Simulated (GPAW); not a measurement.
# Screening of a field by C/Ni(100), part 2 of 2

How does C/Ni(100) screen a perpendicular field?

GPAW 26.7.0; GPAW, PAW setups; slab in vacuum, relaxation (the session's first sound run).

So far, dipole along the normal (e·Å): step 2 (relaxation) -0.00784; step 3 (the slab's potential) -0.00784; step 4 (In a field) -0.0665; step 5 (field on) -0.0372.

## Step 7: In a field

run.py

```python
import json
import numpy as np
from ase import Atoms
from gpaw import GPAW, PW
from gpaw.external import ConstantElectricField

slab = Atoms(
    ['Ni', 'Ni', 'Ni', 'Ni', 'C'],
    positions=[
        [1.24451, 1.24451, 9.00000],
        [0.00000, 0.00000, 10.76000],
        [1.24451, 1.24451, 12.53546],
        [-0.00000, 0.00000, 14.41717],
        [1.24451, 1.24451, 14.93230]],
    cell=[[2.48902, 0.0, 0.0], [0.0, 2.48902, 0.0], [0.0, 0.0, 24.22995]],
    pbc=[True, True, False],
    magmoms=[0.7, 0.7, 0.7, 0.7, 0.0])

slab.calc = GPAW(mode=PW(500), xc='PBE', kpts={'size': (13, 13, 1), 'gamma': True},
                 occupations={'name': 'fermi-dirac', 'width': 0.1}, nbands='160%',
                 convergence={'density': 1e-05}, maxiter=200,
                 poissonsolver={'dipolelayer': 'xy'},
                 external=ConstantElectricField(0.05, [0, 0, 1]),
                 symmetry={'tolerance': 1e-3}, txt='slab.txt')
result = {}
energy = slab.get_potential_energy()
fermi = slab.calc.get_fermi_level()
v = slab.calc.get_electrostatic_potential().mean((0, 1)) - fermi
n = slab.calc.get_pseudo_density().mean((0, 1))
L = slab.cell[2, 2]
z = np.arange(len(v)) * L / len(v)
low, high = slab.positions[:, 2].min(), slab.positions[:, 2].max()
below, above = np.interp([low - 6.8, high + 6.8], z, v)
slopes = [np.interp(x, z, np.gradient(v, z)) for x in (low - 6.8, high + 6.8)]
eps = np.array([[slab.calc.get_eigenvalues(k, s) for k in range(len(slab.calc.get_ibz_k_points()))]
                for s in range(slab.calc.get_number_of_spins())]) - fermi
top, bottom = eps[eps < 0].max(), eps[eps > 0].min()
dipole = slab.get_dipole_moment()[2]
print(f'energy {energy:.4f} eV, Fermi level {fermi:.4f} eV, dipole {dipole:.5f} e A')
print(f'potential 6.8 A off the faces, from the Fermi level: lower {below:.4f} eV, upper {above:.4f} eV')
print(f'slope of the potential there: lower {slopes[0]:.5f}, upper {slopes[1]:.5f} eV/A')
print(f'nearest levels on the mesh: {top:.4f} and {bottom:.4f} eV')
print('magnetic moment', round(slab.get_magnetic_moment(), 3))
result.update(energy=energy, fermi=fermi, dipole=dipole, below=below, above=above, slopes=slopes, edges=[top, bottom],
              z=z.tolist(), v=v.tolist(), n=n.tolist(), positions=slab.positions.tolist(),
              forces=slab.get_forces(apply_constraint=False).tolist(), moments=slab.get_magnetic_moments().tolist())
json.dump(result, open('result.json', 'w'))
```

Started as:

```sh
$ OMP_NUM_THREADS=1 OPENBLAS_NUM_THREADS=1 python run.py
```

Elapsed: 46 min, on 1 thread of Intel Xeon 6975P-C (Granite Rapids), shared host; peak memory 0.91 GiB.

The electrostatic potential energy of an electron (without an applied field's), less the Fermi level, planar mean oscillates, so the rows of the table below give means over windows of 1 Å about each position, cut where the curve ends. Its maxima inside the range that stand out by 2 % of the span (Å: eV): 9.9: -1.99, 11.6: -1.97, 13.5: -1.86. Its minima: 9.0: -15.6, 10.8: -15.9, 12.5: -15.8, 14.7: -24.8.

Table of electrostatic potential energy of an electron (without an applied field's), less the Fermi level, planar mean by z; means over each step:

| z (Å) | electrostatic potential energy of an electron (without an applied field's), less the Fermi level, planar mean (eV) |
| --- | --- |
| 0 | 5.18 |
| 1 | 5.22 |
| 2 | 5.22 |
| 3 | 5.22 |
| 4 | 5.22 |
| 5 | 5.22 |
| 6 | 5.20 |
| 7 | 4.90 |
| 8 | 1.11 |
| 9 | -11.7 |
| 10 | -4.96 |
| 11 | -10.8 |
| 12 | -7.16 |
| 13 | -8.22 |
| 14 | -11.3 |
| 15 | -17.1 |
| 16 | 2.98 |
| 17 | 4.95 |
| 18 | 5.02 |
| 19 | 5.03 |
| 20 | 5.03 |
| 21 | 5.03 |
| 22 | 5.03 |
| 23 | 5.03 |
| 24 | 5.04 |

## Step 8: In a field

run.py: that of step 7 with these lines changed.

```diff
@@ -22,3 +22,3 @@
                  poissonsolver={'dipolelayer': 'xy'},
-                 external=ConstantElectricField(0.05, [0, 0, 1]),
+                 external=ConstantElectricField(0.1, [0, 0, 1]),
                  symmetry={'tolerance': 1e-3}, txt='slab.txt')
```

The job ended after 23 min (1 thread; peak memory 0.91 GiB).

The dipole is now 0.0213 e Å, against -0.0078 in the run without a field.

## Step 9: Field on

run.py: that of step 8 with these lines changed.

```diff
@@ -22,3 +22,3 @@
                  poissonsolver={'dipolelayer': 'xy'},
-                 external=ConstantElectricField(0.1, [0, 0, 1]),
+                 external=ConstantElectricField(0.2, [0, 0, 1]),
                  symmetry={'tolerance': 1e-3}, txt='slab.txt')
```

It took 37 min on 1 thread; peak memory 0.89 GiB.

The dipole is now 0.0507 e Å, against -0.0078 in the run without a field.

## Step 10: Field on

run.py: that of step 9 with these lines changed.

```diff
@@ -22,3 +22,3 @@
                  poissonsolver={'dipolelayer': 'xy'},
-                 external=ConstantElectricField(0.2, [0, 0, 1]),
+                 external=ConstantElectricField(0.3, [0, 0, 1]),
                  symmetry={'tolerance': 1e-3}, txt='slab.txt')
```

It took 24 min on 1 thread; peak memory 0.9 GiB.

The dipole is now 0.0801 e Å, against -0.0078 in the run without a field.

## Step 11: The series

The members are put on one axis.

This step: induced dipole against applied field (GPAW 26.7.0).

Dipole along the normal against field:

| field (V/Å) | dipole along the normal (e·Å) |
| --- | --- |
| -0.200 | -0.0665 |
| -0.100 | -0.0372 |
| -0.050 | -0.0226 |
| 0.000 | -0.00784 |
| 0.050 | 0.00666 |
| 0.100 | 0.0213 |
| 0.200 | 0.0507 |
| 0.300 | 0.0801 |

## Step 12: Results

```json
{"work function, upper and lower face": "5.219 and 4.986 eV", "dipole along the normal": "-0.00784 e Å", "induced dipole per field": "0.293 e Å per V/Å", "out-of-plane polarisability per area, α/(ε0 A)": "8.56 Å"}
```

What this shows: The field induces 0.293 e Å per V/Å, a polarisable thickness α/(ε0 A) of 8.56 Å beside 5.93 Å between the outermost nuclei. A perfect conductor would give the distance between its two image planes; a dielectric of thickness t gives t(1 - 1/ε). The two faces differ by 0.23 eV, the step that the slab's dipole makes (e p/(ε0 A) gives 0.23 eV), so the dipole layer is needed. The induced dipole is linear in the field over this range. The cell of 6.20 Å² holds one C, started on one chosen site; other sites and coverages weren't tried. One magnetic start was tried; another order may lie lower. The in-plane lattice was kept as typed, which isn't the functional's own and leaves some strain; spin-orbit coupling and temperature are left out.

[Logs are printed without paths, hosts, clocks, repeated set-up lines and the standing remarks that a program may print on its own settings, such as how far it seeks lower states.]

[Hosts, paths, dates, database ids (printed as entryN), source tags and the programs' standing remarks are cut or masked in the printed files.]
